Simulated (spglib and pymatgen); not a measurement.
```cif
data_F14Rb6Ti2
_chemical_formula_sum 'Rb6 Ti2 F14'
_space_group_name_H-M_alt 'P4/mbm'
_space_group_IT_number 127
_space_group_name_Hall '-P 4 2ab'
_cell_length_a 8.06005
_cell_length_b 8.06005
_cell_length_c 5.93621
_cell_angle_alpha 90.000
_cell_angle_beta 90.000
_cell_angle_gamma 90.000
loop_
_atom_site_label
_atom_site_type_symbol
_atom_site_symmetry_multiplicity
_atom_site_Wyckoff_symbol
_atom_site_fract_x
_atom_site_fract_y
_atom_site_fract_z
_atom_site_occupancy
Rb1 Rb 4 h 0.31079 0.18921 0.50000 1
Rb2 Rb 2 a 0.00000 0.00000 0.00000 1
Ti1 Ti 2 d 0.00000 0.50000 0.00000 1
F1 F 8 k 0.11398 0.38602 0.22770 1
F2 F 2 b 0.50000 0.50000 0.50000 1
F3 F 4 g 0.33548 0.16452 0.00000 1
```

Q: How many optical modes are there at Γ, of which symmetry, and which show in IR and Raman spectra?

A: Point group 4/mmm, 22 atoms in the primitive cell, 66 modes. Γ = 4A1g + 3A2g + 3B1g + 4B2g + 5Eg + 3A1u + 7A2u + 5B1u + B2u + 13Eu. Acoustic: A2u + Eu. IR active: 6A2u + 12Eu. Raman active: 4A1g + 3B1g + 4B2g + 5Eg. Silent: 3A2g + 3A1u + 5B1u + B2u. (Labels as in phonopy's character tables, standard setting.)

Coordinates from mp-12245 of the Materials Project (computed, not measured). (spglib and pymatgen; tolerance 0.01 Å.)
